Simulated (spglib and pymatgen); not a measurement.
## TbPO4 in I4₁/amd

```cif
data_O16P4Tb4
_chemical_formula_sum 'Tb4 P4 O16'
_space_group_name_H-M_alt 'I41/amd :1'
_space_group_IT_number 141
_space_group_name_Hall 'I 4bw 2bw -1bw'
_cell_length_a 6.90717
_cell_length_b 6.90717
_cell_length_c 6.04340
_cell_angle_alpha 90.000
_cell_angle_beta 90.000
_cell_angle_gamma 90.000
loop_
_atom_site_label
_atom_site_type_symbol
_atom_site_symmetry_multiplicity
_atom_site_Wyckoff_symbol
_atom_site_fract_x
_atom_site_fract_y
_atom_site_fract_z
_atom_site_occupancy
Tb1 Tb 4 a 0.00000 0.00000 0.00000 1
P1 P 4 b 0.00000 0.00000 0.50000 1
O1 O 16 h 0.32562 0.00000 0.09171 1
```

### Question
Decompose the zone-centre vibrations into irreducible representations and say which are IR or Raman active.

### Answer
Point group 4/mmm, 12 atoms in the primitive cell, 36 modes. Γ = 2A1g + A2g + 4B1g + B2g + 5Eg + A1u + 4A2u + B1u + 2B2u + 5Eu. Acoustic: A2u + Eu. IR active: 3A2u + 4Eu. Raman active: 2A1g + 4B1g + B2g + 5Eg. Silent: A2g + A1u + B1u + 2B2u. (Labels as in phonopy's character tables, standard setting.)

Structure: Materials Project mp-4340, relaxed with DFT. Worked out with spglib and pymatgen to 0.01 Å.
